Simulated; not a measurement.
C2H2 (SMILES [C]=C) moved off its minimum; all values from the program, cores frozen in correlated methods.
(charge 0, multiplicity 1)
```xyz
4

C     -0.5369    -0.0663     0.0160
C      0.8487    -0.0736    -0.3892
H     -0.5375     0.8280     1.0080
H     -1.3422    -0.5686    -0.1545
```

Q: Give the forces (eV/Å), the total energy and the dipole at CCSD(T)/aug-cc-pVTZ.

A: 
```
atom      Fx      Fy      Fz
----  ------  ------  ------
C1    10.467   5.553   2.504
C2    -5.683   0.095   1.656
H3     0.098  -2.609  -2.997
H4    -4.882  -3.040  -1.163
```
Energy -77.0709 hartree, dipole 2.10 D.

Doubts at one or more of the structures used: a restricted determinant that unrestricted orbitals would lower (CCSD(T)/aug-cc-pVTZ).
